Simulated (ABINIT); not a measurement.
ABINIT 10.0.3, DFT, PBE, plane waves, JTH v2.0 PBE PAW: Li2Pt (from the phase in space group 191, mp-2170), 3 atoms. Basis and mesh were picked for this test and aren't claimed converged.

| Quantity | Value |
|---|---|
| cell | 4.17, 4.17, 2.64 Å; 90, 90, 120° |
| task | scf |
| ecut | 15 Ha |
| pawecutdg | 30 Ha |
| nband | 16 |
| k mesh (ngkpt) | 6×6×8 |
| shiftk | 0×0×0 |
| nstep | 100 |
| tolvrs | 1e-09 |
| occopt | 3 |
| tsmear | 0.005 Ha |
| prtwf | 0 |
| prtden | 0 |
| paral_kgb | 1 |
| ranks over k-points and spins (np_spkpt) | 2 |
| ranks over bands (npband) | 1 |
| ranks over FFT planes (npfft) | 1 |
| bands a rank in one block (bandpp) | 16 |
| wfoptalg | 114 |
| nline | 4 (default) |
| kptopt | 1 (default) |
| k-points after symmetry | 35 |
| bands | 16 |
| symmetry operations | 24 |

Settings of this run: diemac = 1e+06, iprcel = 0, dielng = 1.07748, iscf = 12; 2 ranks.

```tsv
iteration	deltaE (Ha)	residm	nres2
1	-4.217E+01	3.387E-04	5.480E+00
2	1.825E-02	2.006E-04	3.826E+00
3	-3.016E-03	3.562E-05	6.369E+00
4	-1.880E-02	2.860E-05	7.273E+00
5	3.667E-04	3.364E-05	9.279E+00
6	-2.705E-02	2.671E-05	1.088E+01
7	5.058E-03	5.011E-05	1.314E+01
8	-3.718E-02	3.786E-05	1.509E+01
9	1.219E-02	7.251E-05	1.751E+01
10	-4.691E-02	5.168E-05	1.955E+01
11	2.220E-02	9.945E-05	2.174E+01
12	-5.408E-02	6.115E-05	2.354E+01
13	3.334E-02	1.250E-04	2.519E+01
14	-5.771E-02	6.587E-05	2.652E+01
…	…	…	…
51	5.821E-02	1.736E-04	3.029E+01
52	-5.821E-02	6.766E-05	3.029E+01
53	5.821E-02	1.736E-04	3.029E+01
54	-5.821E-02	6.766E-05	3.029E+01
55	5.821E-02	1.736E-04	3.029E+01
56	-5.821E-02	6.766E-05	3.029E+01
57	5.821E-02	1.736E-04	3.029E+01
58	-5.821E-02	6.766E-05	3.029E+01
…	…	…	…
93	5.821E-02	1.736E-04	3.029E+01
94	-5.821E-02	6.766E-05	3.029E+01
95	5.821E-02	1.736E-04	3.029E+01
96	-5.821E-02	6.766E-05	3.029E+01
97	5.821E-02	1.736E-04	3.029E+01
98	-5.821E-02	6.766E-05	3.029E+01
99	5.821E-02	1.736E-04	3.029E+01
100	-5.821E-02	6.766E-05	3.029E+01
```

It was not converged within nstep = 100 iterations.

Which change of settings makes this cycle converge?

One answer among several that fit: iscf = 14 (12 SCF iterations) or iscf = 13 (14 SCF iterations), all else kept. With more settings changed, the fewest of all runs of this system: diemac = 1, npulayit = 7 (default), diemix = 0.7 (default), iscf = 17 (default) (9). Counts are of single runs.
